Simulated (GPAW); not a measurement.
## Magnetic state of BaMn2Bi2 from several starts

Aim: find out whether BaMn2Bi2 carries moments, and which collinear order costs least.

Program: GPAW 26.7.0. Level of theory: PBE; plane waves with GPAW's PAW setups, scalar-relativistic. Results are calculated unless marked as measured.

## Step 1: Starting point

It takes space group I4/mmm (No. 139, tetragonal). Conventional cell: a = 4.493 Å, b = 4.493 Å, c = 14.556 Å, α = 90.00°, β = 90.00°, γ = 90.00°. Ba has 8 Bi at 3.72 Å nearest. Nearest to Mn lie 4 Bi at 2.82 Å. Nearest to Bi lie 4 Mn at 2.82 Å and 4 Ba at 3.72 Å. Farther neighbours are not listed.

Structure file:

```cif
data_structure
_symmetry_space_group_name_H-M 'P 1'
_symmetry_Int_Tables_number 1
_cell_length_a 7.9413
_cell_length_b 7.9413
_cell_length_c 7.9413
_cell_angle_alpha 147.138
_cell_angle_beta 147.138
_cell_angle_gamma 47.160
_cell_volume 146.90
loop_
_atom_site_label
_atom_site_type_symbol
_atom_site_fract_x
_atom_site_fract_y
_atom_site_fract_z
_atom_site_occupancy
Ba1 Ba 0.00000 0.00000 0.00000 1
Mn2 Mn 0.25000 0.75000 0.50000 1
Mn3 Mn 0.75000 0.25000 0.50000 1
Bi4 Bi 0.36679 0.36679 0.00000 1
Bi5 Bi 0.63321 0.63321 0.00000 1
```

The cell comes from a database of computed structures and need not be the stable phase.

## Step 2: Start 1: ferro ++

Parallel moments need no larger cell; this start tests for a ferromagnetic state only.

order1.py

```python
import json
import numpy as np
from ase import Atoms
from ase.parallel import paropen, parprint
from gpaw import GPAW

atoms = Atoms(['Ba', 'Mn', 'Mn', 'Bi', 'Bi'],
    cell=[[-2.24628527, 2.24628527, 7.27818015],
         [2.24628527, -2.24628527, 7.27818015],
         [2.24628527, 2.24628527, -7.27818015]],
    scaled_positions=[[0.0, 0.0, 0.0],
         [0.25, 0.75, 0.5],
         [0.75, 0.25, 0.5],
         [0.366788, 0.366788, 0.0],
         [0.633212, 0.633212, 0.0]],
    pbc=True,
    magmoms=[0.0, 3.5, 3.5, 0.0, 0.0])
atoms.calc = GPAW(mode={'name': 'pw', 'ecut': 550},
    xc='PBE',
    kpts={'size': (10, 10, 10), 'gamma': True},
    occupations={'name': 'fermi-dirac', 'width': 0.05},
    convergence={'density': 1e-05, 'energy': 1e-05},
    maxiter=200,
    symmetry={'tolerance': 1e-4},
    txt='order1.txt')
e = atoms.get_potential_energy(force_consistent=True)
res = {'free_energy': e, 'energy_sigma0': atoms.get_potential_energy(), 'fermi_energy': atoms.calc.get_fermi_level()}
res['moments'] = atoms.get_magnetic_moments().tolist()
res['total'] = atoms.get_magnetic_moment()
parprint('site moments (muB):', np.round(res['moments'], 3))
parprint(f"total moment: {res['total']:.3f} muB")
parprint(f'free energy: {e:.6f} eV')
atoms.calc.write('order1.gpw')
with paropen('results.json', 'w') as f:
    json.dump(res, f)
```

The run is started by

```console
> OMP_NUM_THREADS=1 mpirun -n 4 gpaw python order1.py > order1.log
```

What it wrote:

```text
UserWarning: The angles between your unit-cell vectors are 147.1, 147.1 and 47.2 degrees.  Results may be wrong!  Please Niggli-reduce your unit-cell so that the angles are closer to 90 degrees:

  from ase.build import niggli_reduce
  niggli_reduce(atoms)

UserWarning: The angles between your unit-cell vectors are 147.1, 147.1 and 47.2 degrees.  Results may be wrong!  Please Niggli-reduce your unit-cell so that the angles are closer to 90 degrees:

  from ase.build import niggli_reduce
  niggli_reduce(atoms)

UserWarning: The angles between your unit-cell vectors are 147.1, 147.1 and 47.2 degrees.  Results may be wrong!  Please Niggli-reduce your unit-cell so that the angles are closer to 90 degrees:

  from ase.build import niggli_reduce
  niggli_reduce(atoms)

UserWarning: The angles between your unit-cell vectors are 147.1, 147.1 and 47.2 degrees.  Results may be wrong!  Please Niggli-reduce your unit-cell so that the angles are closer to 90 degrees:

  from ase.build import niggli_reduce
  niggli_reduce(atoms)

site moments (muB): [ 0.017  3.726  3.726 -0.052 -0.052]
total moment: 8.171 muB
free energy: -31.080139 eV

--- order1.txt ---
Input parameters:
  mode=PW(ecut=550),
  convergence={'density': 1e-05, 'energy': 1e-05},
  kpts=MonkhorstPack(size=(10, 10, 10), gamma=True),
  maxiter=200,
  occupations=Occupations(name='fermi-dirac', width=0.05),
  symmetry=Symmetry(tolerance=0.0001),
  xc=XC(name='PBE')

Diagonalizing LCAO Hamiltonian
Converting LCAO to pw mode

       Bi

       BiMn

            Mn

       Ba

Atoms  # Å, Bohr magnetons
|   | symbol |         x |         y |        z |    initial magnetic moments |
|---|--------|-----------|-----------|----------|-----------------------------|
| 0 |     Ba |  0.000000 |  0.000000 | 0.000000 | ( 0.0000,  0.0000,  0.0000) |
| 1 |     Mn |  2.246285 |  0.000000 | 3.639090 | ( 0.0000,  0.0000,  3.5000) |
| 2 |     Mn | -0.000000 |  2.246285 | 3.639090 | ( 0.0000,  0.0000,  3.5000) |
| 3 |     Bi | -0.000000 |  0.000000 | 5.339098 | ( 0.0000,  0.0000,  0.0000) |
| 4 |     Bi |  0.000000 | -0.000000 | 9.217262 | ( 0.0000,  0.0000,  0.0000) |

Unit cell  # Å
| periodic |         x |         y |         z |  lengths |     angles |
|----------|-----------|-----------|-----------|----------|------------|
|      yes | -2.246285 |  2.246285 |  7.278180 | 7.941253 | 147.137717 |
|      yes |  2.246285 | -2.246285 |  7.278180 | 7.941253 | 147.137717 |
|      yes |  2.246285 |  2.246285 | -7.278180 | 7.941253 |  47.159913 |

Number of symmetries: 16

BZ-sampling:
  Number of BZ points: 1000
  Number of IBZ points: 102

  Monkhorst-Pack size: [10, 10, 10]
  Monkhorst-Pack shift: [0.05, 0.05, 0.05]

K-points  # in reciprocal-cell coordinates
|     |                                coordinates |     weight |
|-----|--------------------------------------------|------------|
|   0 | (  0.00000000,   0.00000000,   0.00000000) | 0.00100000 |
|   1 | (  0.10000000,  -0.10000000,   0.00000000) | 0.00400000 |
|   2 | (  0.10000000,  -0.10000000,   0.10000000) | 0.00400000 |
|   3 | (  0.10000000,   0.00000000,   0.00000000) | 0.00800000 |
|   4 | (  0.10000000,   0.10000000,  -0.10000000) | 0.00200000 |
|   5 | (  0.20000000,  -0.20000000,   0.00000000) | 0.00400000 |
|   6 | (  0.20000000,  -0.20000000,   0.10000000) | 0.00800000 |
|   7 | (  0.20000000,  -0.20000000,   0.20000000) | 0.00400000 |
|   8 | (  0.20000000,  -0.10000000,   0.00000000) | 0.01600000 |
|   9 | (  0.20000000,  -0.10000000,   0.10000000) | 0.00800000 |
| ... |                                            |            |
| 101 | (  0.50000000,   0.50000000,   0.50000000) | 0.00100000 |

Plane wave coefficients: 4328
Cutoff: 550.0 eV

Spin-components: 2 (collinear spins)
Bands:           49
Projectors:      30
Spin-degeneracy: 1
Datatype:        complex128

Parallelization:
  kpt:    4
  domain: 1
  band:   1

Density:
  Valence electrons: 70.0
  Components: 2
  Grid points: [45 45 45]
  Charge: 0.0  # |e|

Potential:
  Grid points: [45 45 45]

species:
  Ba:
    name:    Barium
    Z:       56.0
    valence: 10
    core:    46
    charge:  0.0  # [|e|]
    compensation charges:
      type: gauss
      rc: 0.37  # [Å]
      lmax: 2
    cutoffs:
      filter: 2.06  # [Å]
      core: 2.33  # [Å]
    projectors
    | kind |    occ | energy [eV] | rcut [Å] |
    |------|--------|-------------|----------|
    |   5s |  2.000 |     -33.644 |    1.164 |
    |   6s |  2.000 |      -3.229 |    1.164 |
    |   5p |  6.000 |     -18.744 |    1.164 |
    |    p |        |       0.000 |    1.164 |
    |    d |        |       0.000 |    1.164 |
    |    d |        |      27.211 |    1.164 |

    Using partial waves for Ba as LCAO basis

  Mn:
    name:    Manganese
    Z:       25.0
    valence: 15
    core:    10
    charge:  0.0  # [|e|]
    compensation charges:
      type: gauss
      rc: 0.38  # [Å]
      lmax: 2
    cutoffs:
      filter: 2.14  # [Å]
      core: 0.86  # [Å]
    projectors
    | kind |    occ | energy [eV] | rcut [Å] |
    |------|--------|-------------|----------|
    |   3s |  2.000 |     -85.859 |    1.275 |
    |   4s |  2.000 |      -5.106 |    1.275 |
    |   3p |  6.000 |     -54.597 |    1.281 |
    |   4p |  0.000 |      -1.371 |    1.281 |
    |   3d |  5.000 |      -6.771 |    1.138 |
    |    d |        |      20.441 |    1.138 |

    Using partial waves for Mn as LCAO basis

  Bi:
    name:    Bismuth
    Z:       83.0
    valence: 15
    core:    68
    charge:  0.0  # [|e|]
    compensation charges:
      type: gauss
      rc: 0.38  # [Å]
      lmax: 2
    cutoffs:
      filter: 2.23  # [Å]
      core: 2.33  # [Å]
    projectors
    | kind |    occ | energy [eV] | rcut [Å] |
    |------|--------|-------------|----------|
    |   6s |  2.000 |     -14.385 |    1.286 |
    |   6p |  3.000 |      -4.580 |    1.275 |
    |   5d | 10.000 |     -27.119 |    1.349 |
    |    s |        |      12.827 |    1.286 |
    |    p |        |      22.631 |    1.275 |
    |    d |        |       0.093 |    1.349 |

    Using partial waves for Bi as LCAO basis

Reference energy: -1454002.784562  # eV

eigensolver:
  PPCG
  Converge bands: occupied
  niter=2

density mixing:
  MSR1-Mixer
  Pratt-step length: 0.05
  Maximum mixing coefficient: 0.75
  Old densities: 10
  SVD Regularization: 0.005
  Good broyden scale: 1.0
  Trust region scale: 1.0
  Backstep threshold: 4.0
  History deletion threshold: 6.0
  Fourier metric: weight=20.0, sigma=0.015

occupation numbers:
  Fermi-Dirac:
    width: 0.0500  # eV

poisson solver:
  ecut: 4400.0  # eV

xc functional:
  name: PBE with 2 nearest neighbor stencil

convergence criteria:
- Maximum integral of absolute [dens]ity change: 1e-05 electrons / valence electron
- Maximum [total energy] change in last 3 cyles: 1e-05 eV / valence electron
- Maximum integral of absolute [eigenst]ate change: 4e-08 eV^2 / valence electron
maximum number of iterations: 200

SCF iterations
|iter     |      energy | eigst |  dens |  magmom |
|---------|-------------|-------|-------|---------|
|iter:   1|       0s |  -31.777619 | +0.19 |       |  +7.0282|
|iter:   2|      45s |  -30.998434 | -1.11 | -1.19 |  +6.9945|
|iter:   3|      91s |  -30.837868 | -1.97 | -1.36 |  +7.0363|
|iter:   4|     137s |  -30.893949 | -2.55 | -1.43 |  +7.1921|
|iter:   5|     183s |  -30.968128 | -2.52 | -1.53 |  +7.4407|
|iter:   6|     229s |  -31.043622 | -2.51 | -1.75 |  +7.7686|
|iter:   7|     275s |  -31.057743 | -2.87 | -2.11 |  +8.0650|
|iter:   8|     321s |  -31.058231 | -4.32 | -2.60 |  +8.0919|
|iter:   9|     367s |  -31.058492 | -4.48 | -2.76 |  +8.1527|
|iter:  10|     413s |  -31.058443c| -5.30 | -3.27 |  +8.1645|
|iter:  11|     458s |  -31.058438c| -5.85 | -3.64 |  +8.1715|
|iter:  12|     504s |  -31.058432c| -7.11 | -4.31 |  +8.1715|
|iter:  13|     549s |  -31.058431c| -7.66c| -4.66 |  +8.1717|
|iter:  14|     570s |  -31.058429c| -7.80c| -4.97 |  +8.1713|
|iter:  15|     592s |  -31.058429c| -8.10c| -5.62c|  +8.1713|

Converged in 15 steps
Energy contributions relative to reference atoms: (reference = -1454002.784562)

Energy contributions:
  Kinetic:          45.655419
  Coulomb:         -36.265678
  Zero:             -2.719619
  External:          0.000000
  Xc:              -37.706840
  Entropy:          -0.043420
  Spinorbit:         0.000000
  ----------------------------
  Free energy:     -31.080139
  Extrapolated:    -31.058429

dipole moment: (-31.001760, -31.001760, 12.405092)  # |e|*Ang

Total magnetic moment: (0.000000, 0.000000, 8.171296)

Local magnetic moments
|        x |        y |         z |
|----------|----------|-----------|
| 0.000000 | 0.000000 |  0.017313 |  # Ba   0
| 0.000000 | 0.000000 |  3.726066 |  # Mn   1
| 0.000000 | 0.000000 |  3.726066 |  # Mn   2
| 0.000000 | 0.000000 | -0.051731 |  # Bi   3
| 0.000000 | 0.000000 | -0.051731 |  # Bi   4

Fermi level: 6.887
Eigenvalues  # (at kpt = [0.000, 0.000, 0.000])
| band index |      eig [eV] | occ [0-1] |      eig [eV] | occ [0-1] |
|------------|---------------|-----------|---------------|-----------|
|          0 |       -74.327 |     1.000 |       -70.215 |     1.000 |
|        ... |               |           |               |           |
|         26 |         3.442 |     1.000 |         5.272 |     1.000 |
|         27 |         3.442 |     1.000 |         5.303 |     1.000 |
|         28 |         3.723 |     1.000 |         5.310 |     1.000 |
|         29 |         4.274 |     1.000 |         5.310 |     1.000 |
|         30 |         4.274 |     1.000 |         6.644 |     0.992 |
|         31 |         4.297 |     1.000 |         7.347 |     0.000 |
|         32 |         4.337 |     1.000 |         7.454 |     0.000 |
|         33 |         4.882 |     1.000 |         7.693 |     0.000 |
|         34 |         5.358 |     1.000 |         8.123 |     0.000 |
|         35 |         5.589 |     1.000 |         8.123 |     0.000 |
|         36 |         5.589 |     1.000 |         8.256 |     0.000 |
|         37 |         7.133 |     0.007 |         8.634 |     0.000 |
|         38 |         7.920 |     0.000 |         8.880 |     0.000 |
|         39 |         7.922 |     0.000 |         8.989 |     0.000 |
|         40 |         7.922 |     0.000 |         9.443 |     0.000 |
|         41 |         8.306 |     0.000 |         9.443 |     0.000 |
|        ... |               |           |               |           |
|         48 |        13.480 |     0.000 |        15.352 |     0.000 |

No gap
No difference between direct/indirect transitions
```

It took 11 min on 4 MPI ranks of Arm Neoverse V1, shared host; peak memory 2.5 GiB; 44 min of CPU time.

The program warns that the cell vectors are strongly skewed. A reduced cell would be the safer input.

Spin moment in the augmentation sphere by atom:

| atom | spin moment in the augmentation sphere (μB) |
| --- | --- |
| Ba1 | 0.02 |
| Mn2 | 3.73 |
| Mn3 | 3.73 |
| Bi4 | -0.05 |
| Bi5 | -0.05 |

This step gave:

```
magnetization : 8.171 μB
final state   : ferromagnetic
```

After 15 cycles the largest moment stands at 3.73 μB.

[end of part 1 of 2]

[Logs and program files are shortened in this print: banners, set-up blocks, solver, clock and traceback lines can be left out without a mark of their own.]

[Logs are printed without paths, hosts, clocks, repeated set-up lines and the standing remarks that a program may print on its own settings, such as how far it seeks lower states.]

[Hosts, paths, dates, database ids (printed as entryN), source tags and the programs' standing remarks are cut or masked in the printed files.]

[Where a cell is said to come from a database of computed structures, the database is the Materials Project.]
